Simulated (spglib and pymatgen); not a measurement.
**TmGeAu in P6₃mc**

Space group P6₃mc (No. 186); a = b = 4.3994 Å, c = 7.1989 Å, α = β = 90.00°, γ = 120.00°

```json
[
 {"atom": "Tm", "site": "2a", "symmetry": "3m.", "x": "0.0000", "y": "0.0000", "z": "0.4995"},
 {"atom": "Ge", "site": "2b", "symmetry": "3m.", "x": "0.6667", "y": "0.3333", "z": "0.2936"},
 {"atom": "Au", "site": "2b", "symmetry": "3m.", "x": "0.3333", "y": "0.6667", "z": "0.2049"}
]
```

### Question
What layers does a cut along (110) meet, and what is the surface unit cell?

### Answer
Surface mesh 7.199 Å × 7.620 Å, angle 90.0°, area 54.86 Å². The stacking repeats (up to a lateral shift) every 2.200 Å. Layers (atoms within 0.1 Å grouped), per mesh:

```csv
layer,height (Å),atoms,gap to next (Å)
1,0.00,Au2 Ge2 Tm2,2.20
```

Coordinates from mp-1072888 of the Materials Project (computed, not measured). Analysis: spglib and pymatgen, 0.01 Å.
